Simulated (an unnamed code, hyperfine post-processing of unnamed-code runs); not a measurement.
# 7Li NMR of paramagnetic Li2CrO2

Wanted: contact shifts and dipolar anisotropies of 7Li and 17O in paramagnetic Li2CrO2 at 298 K.

Program: the unnamed code. Level of theory: DFT, PBEsol+U, plane-wave PAW, default files (PAW set soft_2), collinear spin, scalar-relativistic. Results are calculated unless marked as measured.

### Step 1. The starting structure

It takes space group Immm (No. 71, orthorhombic). The conventional cell has a = 2.972 Å, b = 3.683 Å, c = 9.766 Å, α = 90.00°, β = 90.00°, γ = 90.00°. Cr has 4 O at 2.04 Å nearest. O has 4 Li at 1.98 to 2.01 Å and 2 Cr at 2.04 Å nearest. Li has 4 O at 1.98 to 2.01 Å nearest. Farther neighbours and most contacts between anions are not listed. That group holds within 0.01 Å; judged at 0.001 Å it is C2/m (No. 12).

The cell is a computed entry of the Materials Project; it need not be the form that is stable at ambient conditions. The atoms were relaxed beforehand at this level of theory at fixed cell, with all moments parallel.

### Step 2. Saturated spin state

With all Cr moments parallel, the spin density at each nucleus is that of the fully magnetised paramagnet. A Hubbard U holds the open shell closer to the ion than the plain functional does, which changes how much spin reaches the ligands.

input.yaml

```yaml
crystal:
  lattice:
    - [2.3675773859, -4.882902, 0.0]
    - [2.3675773859, 4.882902, 0.0]
    - [-0.9982069481, 0.0, 4.6236092917]
  atoms:
    - { symbol: Cr, position: [0.7499128558, 0.7499128558, 0.2500765314], spin: 4.0 }
    - { symbol: Cr, position: [0.2500871442, 0.2500871442, 0.7499234686], spin: 4.0 }
    - { symbol: O, position: [0.6435441232, 0.3564558768, 0.0] }
    - { symbol: O, position: [0.1435662021, 0.8564337979, 0.5] }
    - { symbol: O, position: [0.3564558768, 0.6435441232, 0.0] }
    - { symbol: O, position: [0.8564337979, 0.1435662021, 0.5] }
    - { symbol: Li, position: [0.5328172628, 0.9671921833, 0.7500406535] }
    - { symbol: Li, position: [0.0328078167, 0.4671827372, 0.2499593465] }
    - { symbol: Li, position: [0.4671827372, 0.0328078167, 0.2499593465] }
    - { symbol: Li, position: [0.9671921833, 0.5328172628, 0.7500406535] }
magnetization:
  spin_polarized: true
kpoints:
  mp_grid: { grid: [6, 6, 5] }
scf:
  lower_state_search: "off"
  occupations: { method: fermi_dirac, width: 0.02 }
hamiltonian:
  xc: pbesol
  hubbard: [{ species: Cr, l: d, u_eff: 3.7 }]
output:
  efg:
    contact_densities: true
    quadrupole_moments_barn: { Cr: -0.15, O: -0.02558, Li: -0.0401 }
  forces: false
  write_density: true
  write_potential: true
  elf: true
  volumetric_format: npy
```

On the command line:

```sh
> dft run input.yaml --threads 4 --pin off --max-ram 8192MiB --backend cpu --events-out ev --progress --plain --runs-dir out
```

Numbers of over 12 decimals in the logs are rounded to 6 here.

What it wrote:

```text
[a pick of lines, long numbers rounded; other set-up, energy and force rows are left out]
Functional definition: PBEsol
Crystal: 10 atoms, lattice volume = 106.904 Å³
Basis set: ecut = 420 eV, 2083 PW (Γ)
Symmetry: 4 space group operations
Magnetic group: BNS 12.58 (UNI 65), of the structure as read, at distance tolerance 4.7e-5 Å
k-points: 55 of 180
Functional: x = pbesol(κ = 0.804, μ = 0.123457), c = pbesol(β = 0.046)
SCF iter   1: F=—  HF=-9756.823216 eV  |F-HF|=—  |Δ(HF+E_count)|=         —  Δρ=6.92e-2 (↑6.92e-2 ↓2.23e-2)  dr2=4.25e0  dr2_m=1.19e0  M=8.000 μB ∫|m|=8.857 μB  β_m=0.30  ethr=3.10e-3  ⟨swp⟩=6.2  Hψ=18064  notcnv=0  defer=2
preconditioner: auto → Resta (q_TF=auto, 2.505 Å⁻¹)  ε∞=4.7  [insulator: Δε(μ)=1.091 eV  Ē_g=11.769 eV  σ=0.020 eV  W_gap=1.00  n_scr=24 (ndim 8)  ℏωp=22.7 eV  f_vac=0.000  D(μ)=0.00/eV (n_scr^D=0)  ε∞_Penn≈4.7]
SCF iter   2: F=—  HF=-9756.734577 eV  |F-HF|=—  |Δ(HF+E_count)|=   8.86e-2  Δρ=3.13e-2 (↑3.13e-2 ↓1.69e-2)  dr2=1.31e0  dr2_m=3.16e-1  M=8.000 μB ∫|m|=8.606 μB  β_m=0.30  ethr=3.10e-3  ⟨swp⟩=2.5  Hψ=8991  notcnv=0  defer=614
SCF iter   3: F=—  HF=-9757.127371 eV  |F-HF|=—  |Δ(HF+E_count)|=   3.93e-1  Δρ=2.08e-2 (↑2.08e-2 ↓1.29e-2)  dr2=8.26e-1  dr2_m=1.33e-1  M=8.000 μB ∫|m|=8.522 μB  β_m=0.65  ethr=2.04e-3  ⟨swp⟩=2.0  Hψ=5382  notcnv=0  defer=614
SCF iter   4: F=—  HF=-9757.667195 eV  |F-HF|=—  |Δ(HF+E_count)|=   5.40e-1  Δρ=7.35e-3 (↑7.35e-3 ↓6.24e-3)  dr2=1.35e-1  dr2_m=5.33e-3  M=8.000 μB ∫|m|=8.370 μB  β_m=0.59  ethr=1.29e-3  ⟨swp⟩=2.7  Hψ=7945  notcnv=0  defer=632
SCF iter   5: F=—  HF=-9757.639726 eV  |F-HF|=—  |Δ(HF+E_count)|=   2.75e-2  Δρ=3.53e-3 (↑3.53e-3 ↓1.55e-3)  dr2=2.58e-2  dr2_m=3.94e-3  M=8.000 μB ∫|m|=8.319 μB  β_m=0.68  ethr=2.11e-4  ⟨swp⟩=2.5  Hψ=8941  notcnv=0  defer=622
SCF iter   6: F=—  HF=-9757.640300 eV  |F-HF|=—  |Δ(HF+E_count)|=   5.74e-4  Δρ=1.32e-3 (↑8.82e-4 ↓1.32e-3)  dr2=3.69e-3  dr2_m=4.20e-4  M=8.000 μB ∫|m|=8.306 μB  β_m=0.73  ethr=4.03e-5  ⟨swp⟩=2.2  Hψ=6858  notcnv=0  defer=612
SCF iter   7: F=—  HF=-9757.641082 eV  |F-HF|=—  |Δ(HF+E_count)|=   7.82e-4  Δρ=3.26e-4 (↑3.26e-4 ↓2.63e-4)  dr2=5.73e-4  dr2_m=5.77e-6  M=8.000 μB ∫|m|=8.301 μB  β_m=0.80  ethr=5.77e-6  ⟨swp⟩=2.0  Hψ=7495  notcnv=0  defer=607
SCF iter   8: F=—  HF=-9757.641184 eV  |F-HF|=—  |Δ(HF+E_count)|=   1.02e-4  Δρ=8.78e-5 (↑8.78e-5 ↓5.78e-5)  dr2=1.15e-5  dr2_m=1.96e-6  M=8.000 μB ∫|m|=8.298 μB  β_m=0.90  ethr=8.95e-7  ⟨swp⟩=2.0  Hψ=6763  notcnv=0  defer=607
SCF iter   9: F=—  HF=-9757.641199 eV  |F-HF|=—  |Δ(HF+E_count)|=   1.52e-5  Δρ=3.49e-5 (↑2.92e-5 ↓3.49e-5)  dr2=2.94e-6  dr2_m=3.25e-7  M=8.000 μB ∫|m|=8.299 μB  β_m=0.95  ethr=1.79e-8  ⟨swp⟩=2.1  Hψ=6883  notcnv=0  defer=606
SCF iter  10: F=—  HF=-9757.641201 eV  |F-HF|=—  |Δ(HF+E_count)|=   1.66e-6  Δρ=1.53e-5 (↑1.53e-5 ↓3.89e-6)  dr2=3.01e-7  dr2_m=4.95e-8  M=8.000 μB ∫|m|=8.299 μB  β_m=0.98  ethr=4.59e-9  ⟨swp⟩=2.1  Hψ=6456  notcnv=0  defer=606
SCF iter  11: F=-9757.641201 eV  HF=-9757.641201 eV  |F-HF|=3.37e-8  |Δ(HF+E_count)|=   6.46e-9  Δρ=4.11e-6 (↑4.11e-6 ↓3.04e-6)  dr2=4.08e-8  dr2_m=1.56e-9  M=8.000 μB ∫|m|=8.300 μB  ethr=1.56e-10  ⟨swp⟩=8.8  Hψ=16860  notcnv=0
SCF 1 converged in 11 iterations: F = -9757.641201 eV  dr2 = 4.08e-8
SCF converged after 11 iterations
Magnetization: 8.0000 μB (36.0000 up, 28.0000 down)
Absolute magnetization: 8.3101 μB (∫|ρ↑−ρ↓|, with the PAW one-centre terms)
Per-site moments (μB) at R_I (Å): [(3.017493, 0.842745), (3.017493, 0.842745), (-0.011466, 0.815386), (-0.011474, 0.815455), (-0.011466, 0.815386), (-0.011474, 0.815455), (0.00142618, 0.815386), (0.00142618, 0.815386), (0.00142618, 0.815386), (0.00142618, 0.815386)]
Free energy (F): -9757.641201 eV
Fermi energy:    6.901314 eV
--- PAW observables at the nuclei: V_zz in 10²¹ V/m², potentials from the cell's mean, atoms counted from 1 ---
  atom   1  Cr V_zz =    +5.039145   η = 0.2075   by run symmetry: allowed   C_q = -18.2769 MHz
            electrostatic potential = -2855.233891 V   contact ρ = 76133.592162 e/Å³   contact ρ_s (e/Å³): all electrons +0.233355, valence +6.923719
  atom   2  Cr V_zz =    +5.039145   η = 0.2075   by run symmetry: allowed   C_q = -18.2769 MHz
            electrostatic potential = -2855.233891 V   contact ρ = 76133.592162 e/Å³   contact ρ_s (e/Å³): all electrons +0.233355, valence +6.923719
  atom   3  O  V_zz =    -2.180637   η = 0.4363   by run symmetry: allowed   C_q = +1.3488 MHz
            electrostatic potential = -620.799825 V   contact ρ = 2142.089472 e/Å³   contact ρ_s (e/Å³): all electrons -0.191436, valence -0.208491
  atom   4  O  V_zz =    -2.180329   η = 0.4361   by run symmetry: allowed   C_q = +1.3486 MHz
            electrostatic potential = -620.801808 V   contact ρ = 2142.091152 e/Å³   contact ρ_s (e/Å³): all electrons -0.191257, valence -0.208329
  atom   5  O  V_zz =    -2.180637   η = 0.4363   by run symmetry: allowed   C_q = +1.3488 MHz
            electrostatic potential = -620.799825 V   contact ρ = 2142.089472 e/Å³   contact ρ_s (e/Å³): all electrons -0.191436, valence -0.208491
  atom   6  O  V_zz =    -2.180329   η = 0.4361   by run symmetry: allowed   C_q = +1.3486 MHz
            electrostatic potential = -620.801808 V   contact ρ = 2142.091152 e/Å³   contact ρ_s (e/Å³): all electrons -0.191257, valence -0.208329
  atom   7  Li V_zz =    -0.160735   η = 0.3483   by run symmetry: allowed   C_q = +0.1559 MHz
            electrostatic potential = -168.878439 V   contact ρ = 93.107105 e/Å³   contact ρ_s (e/Å³): all electrons -0.005409, valence -0.005306
  atom   8  Li V_zz =    -0.160735   η = 0.3483   by run symmetry: allowed   C_q = +0.1559 MHz
            electrostatic potential = -168.878439 V   contact ρ = 93.107105 e/Å³   contact ρ_s (e/Å³): all electrons -0.005409, valence -0.005306
  atom   9  Li V_zz =    -0.160735   η = 0.3483   by run symmetry: allowed   C_q = +0.1559 MHz
            electrostatic potential = -168.878439 V   contact ρ = 93.107105 e/Å³   contact ρ_s (e/Å³): all electrons -0.005409, valence -0.005306
  atom  10  Li V_zz =    -0.160735   η = 0.3483   by run symmetry: allowed   C_q = +0.1559 MHz
            electrostatic potential = -168.878439 V   contact ρ = 93.107105 e/Å³   contact ρ_s (e/Å³): all electrons -0.005409, valence -0.005306
--- Band table (eV; the first three rows and the last of 110) ---
  k-point 0 ↑: bands = ["-65.1426", "-65.1318", "-37.1837", "-37.0989", "-37.0978", "-37.0387", "-36.7259", "-36.6810", "-36.6588", "-36.6040", "-36.5682", "-36.5661", "-11.3208", "-10.5778", "-10.5667", "-10.4886", "0.5982", "0.9780", "1.6002", "1.9783", "2.5771", "2.7915", "2.8031", "2.8290", "3.4261", "3.8434", "4.0054", "4.0918", "4.6315", "4.6850", "4.8462", "5.0513", "5.2662", "5.8232", "5.9943", "6.1778", "9.1916", "9.2082", "9.8913", "9.9376", "11.1596", "13.4184", "14.8973", "15.5717", "16.5288", "16.7027"]
  k-point 1 ↑: bands = ["-65.1408", "-65.1322", "-37.1756", "-37.1071", "-37.0924", "-37.0446", "-36.7148", "-36.6789", "-36.6609", "-36.6161", "-36.5681", "-36.5665", "-11.2560", "-10.6562", "-10.5564", "-10.4930", "0.7512", "1.1792", "1.7244", "2.0134", "2.5257", "2.5326", "2.7604", "2.7722", "3.1523", "3.5876", "3.8192", "4.1095", "4.4894", "4.7307", "5.0887", "5.3469", "5.4253", "5.7668", "5.7827", "6.1004", "9.4246", "9.4858", "9.8480", "9.9808", "11.6896", "13.5363", "14.9051", "15.4937", "15.6302", "16.8091"]
  k-point 2 ↑: bands = ["-65.1369", "-65.1337", "-37.1544", "-37.1284", "-37.0780", "-37.0597", "-36.6852", "-36.6733", "-36.6665", "-36.6475", "-36.5679", "-36.5673", "-11.0810", "-10.8528", "-10.5321", "-10.5077", "1.1560", "1.5228", "2.0710", "2.1482", "2.2429", "2.4156", "2.5519", "2.5960", "2.6241", "2.9351", "3.7464", "4.1397", "4.4087", "5.0039", "5.2845", "5.4566", "5.6072", "5.6240", "5.6915", "5.9217", "9.8392", "9.8994", "9.9033", "9.9974", "12.8306", "13.6529", "14.9280", "15.0812", "15.5896", "16.3778"]
  k-point 54 ↓: bands = ["-61.5092", "-61.5056", "-37.1498", "-37.1232", "-37.0745", "-37.0572", "-33.3123", "-33.2859", "-33.2772", "-33.2675", "-32.5949", "-32.5937", "-10.8171", "-10.6889", "-10.6454", "-10.5860", "2.0906", "2.1536", "2.4601", "2.6795", "2.8001", "3.1107", "3.5951", "3.5958", "3.9735", "4.0398", "4.0964", "4.2640", "8.9850", "10.0524", "10.9945", "11.1971", "11.2503", "11.4040", "11.6542", "11.8431", "11.8540", "11.9211", "13.1373", "13.3634", "13.5973", "14.2874", "14.4927", "15.6130", "17.7667", "18.0513"]
Occupation matrices written to <dir>
```

Run time: 9.5 s. Hardware: 4 threads of Arm Neoverse V2, shared host; peak memory 0.8 GiB; 36 s of CPU time.

The cell holds 8.00 μB on 2 Cr, so S = 2.00. The contact field is B = (2μ₀/3) μB ρ_s, 7.769 T for 1 e/Å³, and A_iso = γB/(2πS) sums over all ions. The valence part leaves out the polarisation of the shells that the files keep in the core (H has none; for Li and Na most or all inner electrons count as valence):

| site | atom | atoms in cell | links to Cr | field (T) | valence part (T) | A_iso (MHz) |
| --- | --- | --- | --- | --- | --- | --- |
| Li | 7 | 4 | 7 Cr through links of 86° (2), 104° (4) and 179° (2) | -0.0420 | -0.0412 | -0.348 |
| O | 3 | 4 | bonded to 2 Cr at 2.04 Å | -1.49 | -1.62 | 4.29 |

Spin density in the ab plane at fractional z = 0.250, with atoms of Cr and Li within 0.2 Å of it.

Ten even steps from '0' (0.0 e/Å³) to '9' (4.7 e/Å³), each cell a mean:
```
000000000000000
000000000001220
000000000025620
000000000159510
000000000265200
000000000221000
000000000000000
000000000000000
000000000000000
000000000000000
000000000000000
000000000000000
000000000000000
000000000000000
000000000000000
```
Columns run along a (5.4 Å), rows up along b (5.4 Å). Atoms in or near the plane, at fractional coordinates: Cr at (0.75, 0.75), Li at (0.03, 0.47), Li at (0.47, 0.03).

### Step 3. Spin flips

Above the ordering point the moments are not free: their couplings set the Weiss constant, which scales every shift. Reversing one ion measures these couplings, and shows at once how much of each shift that ion sends.

Changes to input.yaml since step 2:

```diff
@@ -6,4 +6,4 @@
   atoms:
-    - { symbol: Cr, position: [0.7499128558, 0.7499128558, 0.2500765314], spin: 4.0 }
-    - { symbol: Cr, position: [0.2500871442, 0.2500871442, 0.7499234686], spin: 4.0 }
+    - { symbol: Cr, position: [0.7499128558, 0.7499128558, 0.2500765314], spin: -3.0 }
+    - { symbol: Cr, position: [0.2500871442, 0.2500871442, 0.7499234686], spin: 3.0 }
     - { symbol: O, position: [0.6435441232, 0.3564558768, 0.0] }
@@ -31,5 +31 @@
   forces: false
-  write_density: true
-  write_potential: true
-  elf: true
-  volumetric_format: npy
```

What it wrote:

```text
[a pick of lines, long numbers rounded; other set-up, energy and force rows are left out]
[...]
atom   1  Cr V_zz =    +5.338724   η = 0.1459   by run symmetry: allowed   C_q = -19.3635 MHz
[...]
atom   2  Cr V_zz =    +5.338750   η = 0.1459   by run symmetry: allowed   C_q = -19.3636 MHz
[...]
atom   3  O  V_zz =    -2.076856   η = 0.6037   by run symmetry: allowed   C_q = +1.2846 MHz
[...]
atom   4  O  V_zz =    -2.076687   η = 0.6035   by run symmetry: allowed   C_q = +1.2845 MHz
[...]
atom   5  O  V_zz =    -2.076856   η = 0.6037   by run symmetry: allowed   C_q = +1.2846 MHz
[...]
atom   6  O  V_zz =    -2.076687   η = 0.6035   by run symmetry: allowed   C_q = +1.2845 MHz
[...]
atom   7  Li V_zz =    -0.156731   η = 0.3824   by run symmetry: allowed   C_q = +0.1520 MHz
[...]
atom   8  Li V_zz =    -0.156731   η = 0.3824   by run symmetry: allowed   C_q = +0.1520 MHz
[...]
atom   9  Li V_zz =    -0.156731   η = 0.3824   by run symmetry: allowed   C_q = +0.1520 MHz
[...]
atom  10  Li V_zz =    -0.156731   η = 0.3824   by run symmetry: allowed   C_q = +0.1520 MHz
[...]
Occupation matrices written to <dir>
```

It took 13 s on 4 threads; peak memory 0.75 GiB.

The parallel state has -9757.6412 eV at zero smearing. Each flip reverses one ion with all its periodic images. It gives an energy and, by half the change of the contact field, the share of that set of ions in each shift at 298 K (ppm; atoms of one site can get unlike shares):

| atom reversed | energy (eV) | change (meV) | Li | O |
| --- | --- | --- | --- | --- |
| Cr1 | -9757.8113 | -170.1 | -379 / 190 | -3350 |

In mean-field theory Θ = ΔE (S + 1) / (6 S k_B): Θ = -493 K. Couplings between an ion and its own images are missing, but in this cell they lie beyond the nearest magnetic neighbours. Θ = 0 is used for the shifts.

### Step 4. Cost against result

Spin transfer to the ligands hangs on how far the functional delocalises the open shell, so other levels show how much the fields depend on it.

Contact fields (T) with all moments parallel; times on 4 threads of Arm Neoverse V2, shared host. Each level takes the cutoff that its files ask for.

| level | moment (μB) | time | Li | O |
| --- | --- | --- | --- | --- |
| PBEsol +U Cr 3.7 eV | 8.00 | 9.5 s | -0.0420 | -1.49 |
| LDA +U Cr 2.5 eV | 8.00 | 10 s | -0.0383 | -1.58 |
| r2SCAN +U Cr 1 eV | 8.00 | 28 s | -0.112 | 0.779 |

### Step 5. Shifts at temperature

The shift is δ = B · g μB (S + 1) / (3 k_B (T − Θ)) with g = 2; at 298 K and Θ = 0 K one tesla gives 4508 ppm. The anisotropy is a sum over point dipoles on the Cr ions, scaled alike; on atoms bound to Cr, spin in their own p shell adds an anisotropy that this leaves out.

| site | nucleus | δ_iso (ppm) | with the calculated Θ | reduced anisotropy (ppm) | asymmetry |
| --- | --- | --- | --- | --- | --- |
| Li | 7Li | -189 | -71 | 2110 | 0.14 |
| O | 17O | -6710 | -2520 | -3540 | 0.04 |

The reduced anisotropy is δ_zz − δ_iso, with zz the principal value farthest from δ_iso. The Weiss constant adds its own doubt: exchange couplings from semilocal functionals with a U can miss even their sign, and a Θ lower by 100 K would lower every shift by 25 %.

7Li MAS at 4.7 T (77.8 MHz), 40 kHz, 298 K; contact and dipolar shift alone, no orbital or quadrupolar part; lines under 1.5 % of the strongest are left out. NMR lines, with heights relative to the strongest:

| position (ppm) | label | intensity |
| --- | --- | --- |
| -2246.6 | Li -4 | 1.5 |
| -1732.3 | Li -3 | 8.0 |
| -1218.0 | Li -2 | 49 |
| -703.8 | Li -1 | 100 |
| -189.5 | Li centre | 47 |
| 324.8 | Li +1 | 19 |
| 839.1 | Li +2 | 47 |
| 1353.4 | Li +3 | 21 |
| 1867.7 | Li +4 | 10 |
| 2382.0 | Li +5 | 2.4 |

17O MAS at 4.7 T (27.1 MHz), 40 kHz, 298 K; contact and dipolar shift alone, no orbital or quadrupolar part; lines under 1.5 % of the strongest are left out. Lines of the NMR spectrum (strongest = 100):

| position (ppm) | label | intensity |
| --- | --- | --- |
| -11126.8 | O -3 | 3.4 |
| -9652.9 | O -2 | 21 |
| -8179.0 | O -1 | 31 |
| -6705.1 | O centre | 100 |
| -5231.2 | O +1 | 68 |
| -3757.3 | O +2 | 7.5 |

### Step 6. What came out

```yaml
spin_of_cr: 2.00
weiss_constant_mean_field_rough_not_used: -493 K
7li_contact_shift_at_298_k_theta_0_k: -189 ppm
17o_contact_shift_at_298_k_theta_0_k: -6710 ppm
```

At 298 K the Cr moments shift 7Li on Li by -189 ppm and 17O on O by -6710 ppm, scaled with a pure Curie law. No measured Weiss constant is at hand, and the one from single flips is too rough to scale with, so the shifts are given for a pure Curie law; the couplings found are strong, so their size is uncertain by a factor of two or more. The calculated Θ of -493 K would multiply them by 0.38. Over the levels shown that keep the moment, the field at Li runs from -0.112 T (r2SCAN +U Cr 1 eV) to -0.0383 T (LDA +U Cr 2.5 eV); among the sites in the table it changes sign at O. On O the levels differ even in sign, so neither size nor sign of that shift is settled. 2 further runs of this session (trial settings, or flips that did not finish) are not shown. The shift of Li is negative: the spin density at the nucleus is opposite to the Cr moments, the mark of spin polarisation outweighing delocalisation. All this holds only well above the ordering temperature and the strongest exchange, neither of which is computed. The orbital (chemical) shift and the pseudocontact shift from g anisotropy are not included. Couplings this strong may order the moments above this temperature, where no paramagnetic shift is seen. For anions bound to the magnetic ion the point-dipole anisotropy lacks the spin in their own p orbitals, and their lines are broad and relax fast. The dipole sum is for a spherical crystallite; bulk susceptibility, which broadens real lines, and quadrupolar couplings are left out.

[Logs are printed without paths, hosts, clocks, repeated set-up lines and the standing remarks that a program may print on its own settings, such as how far it seeks lower states.]

[Hosts, paths, dates, database ids (printed as entryN), source tags and the programs' standing remarks are cut or masked in the printed files.]
